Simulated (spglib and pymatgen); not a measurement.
Space group Immm (No. 71); a = 4.0799 Å, b = 5.2901 Å, c = 8.1729 Å, α = β = γ = 90.00°

| atom | site | symmetry | x | y | z |
|---|---|---|---|---|---|
| Er | 4i | mm2 | 0.0000 | 0.0000 | 0.2942 |
| Ga | 2b | mmm | 0.5000 | 0.0000 | 0.0000 |
| Co | 4g | m2m | 0.0000 | 0.2853 | 0.0000 |

All Co atoms are moved by 0.15 Å along [001], the rest is kept.

**Question.** What space group results, and how do the sites split?

**Answer.** Orthorhombic, point group mm2 (order 4, from 8), Pearson symbol oI10. Geometry alone; nothing is said of energy. Sites in one of the equivalent settings:

Space group Imm2 (No. 44); a = 4.080 Å, b = 5.290 Å, c = 8.173 Å, α = β = γ = 90.00°

```tsv
atom	site	symmetry	x	y	z
Er	2a	mm2	0.0000	0.0000	0.2942
Er	2a	mm2	0.0000	0.0000	0.7058
Ga	2b	mm2	0.5000	0.0000	0.0000
Co	4d	m..	0.0000	0.2853	0.0184
```

Structure: Materials Project mp-1207017, relaxed with DFT. By spglib and pymatgen, symprec 0.01 Å.
